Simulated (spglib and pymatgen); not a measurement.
# Yb2ZnTe2(SO7)2 structure problem

An unreduced description of a crystal follows.

```xyz
21
Lattice="-7.1424 0.2260 11.9642 3.0209 4.3437 -6.4726 -0.2404 -7.3004 -7.2652" Properties=species:S:1:pos:R:3 pbc="T T T"
O     -1.3148     2.8219    -0.7882
O     -2.7771    -0.0301     3.7174
O     -2.1737    -4.7342    -2.8119
O     -4.4781    -2.1094     2.7546
O      1.4345     1.7938    -4.1230
O     -5.8059    -4.6931     3.5058
O     -1.0859    -3.8429    -5.7430
O     -2.4309    -0.9139     0.7271
O      0.9651     1.1581    -6.4333
O     -0.1241     0.3020    -2.1561
O     -0.7108    -6.1145    -6.4309
O     -0.9680    -2.2943    -2.8919
O     -2.7476     2.0634     1.0052
O     -4.2751     2.7783     6.0479
S      1.4589     2.2477    -5.5406
S     -1.3393     2.3680     0.6295
Te    -0.9696    -0.5782    -3.6400
Te     0.8488    -2.1066    -8.5364
Yb    -4.1197     0.3227     1.8087
Yb    -3.1434    -2.7815    -2.0208
Zn     0.0598     2.3078    -2.4556
```

**Question.** What is the symmetry of this crystal? Give space group, standard cell and sites.

**Answer.** Triclinic, point group -1, Pearson symbol aP21; the primitive cell holds 21 atoms. Sites, in one of the equivalent choices of origin:

Space group P-1 (No. 2); a = 5.443 Å, b = 8.248 Å, c = 8.360 Å, α = 114.09°, β = 107.34°, γ = 95.42°

```json
[
 {"atom": "Yb", "site": "2i", "symmetry": "1", "x": "0.6587", "y": "0.2317", "z": "0.0247"},
 {"atom": "Zn", "site": "1g", "symmetry": "-1", "x": "0.0000", "y": "0.5000", "z": "0.5000"},
 {"atom": "Te", "site": "2i", "symmetry": "1", "x": "0.3840", "y": "0.2365", "z": "0.3542"},
 {"atom": "S", "site": "2i", "symmetry": "1", "x": "0.0747", "y": "0.2774", "z": "0.7673"},
 {"atom": "O", "site": "2i", "symmetry": "1", "x": "0.0649", "y": "0.3122", "z": "0.2766"},
 {"atom": "O", "site": "2i", "symmetry": "1", "x": "0.0486", "y": "0.7209", "z": "0.4165"},
 {"atom": "O", "site": "2i", "symmetry": "1", "x": "0.3635", "y": "0.0797", "z": "0.1112"},
 {"atom": "O", "site": "2i", "symmetry": "1", "x": "0.7959", "y": "0.5346", "z": "0.0770"},
 {"atom": "O", "site": "2i", "symmetry": "1", "x": "0.1349", "y": "0.8158", "z": "0.1963"},
 {"atom": "O", "site": "2i", "symmetry": "1", "x": "0.6155", "y": "0.4289", "z": "0.3500"},
 {"atom": "O", "site": "2i", "symmetry": "1", "x": "0.2820", "y": "0.1713", "z": "0.7584"}
]
```

Structure: Materials Project mp-1190354, relaxed with DFT. By spglib and pymatgen, symprec 0.01 Å.
